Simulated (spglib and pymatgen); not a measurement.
**Ba3MgTaNbO9 structure problem**

Space group P3m1 (No. 156); a = 5.8519 Å, b = 5.8519 Å, c = 7.1908 Å, α = 90.00°, β = 90.00°, γ = 120.00°

```tsv
atom	site	symmetry	x	y	z
Ba	1b	3m.	0.3333	0.6667	0.0004
Ba	1c	3m.	0.6667	0.3333	0.6648
Ba	1a	3m.	0.0000	0.0000	0.3347
Mg	1b	3m.	0.3333	0.6667	0.4985
Ta	1c	3m.	0.6667	0.3333	0.1765
Nb	1a	3m.	0.0000	0.0000	0.8222
O	3d	.m.	0.5049	0.0098	0.3244
O	3d	.m.	0.1624	0.3247	0.6754
O	3d	.m.	0.3356	0.1678	0.0011
```

Treat the ions as point charges Ba +2, Mg +2, Ta +5, Nb +5, O -2: what are the Madelung potentials and the lattice sum per formula unit?

Ewald energy -541.62 eV per Ba3MgTaNbO9 (-52259 kJ/mol). Potentials: Ba (1b) -18.22 V, Ba (1c) -18.97 V, Ba (1a) -18.96 V, Mg (1b) -29.66 V, Ta (1c) -50.24 V, Nb (1a) -49.72 V, O (3d at 0.505, 0.010, 0.324) 21.50 V, O (3d at 0.162, 0.325, 0.675) 21.57 V, O (3d at 0.336, 0.168, 0.001) 25.57 V (zero of potential: the cell average). This is the point-charge term alone, without repulsion, polarisation or covalency.

Coordinates from mp-1228058 of the Materials Project (computed, not measured). Analysis: spglib and pymatgen, 0.01 Å.
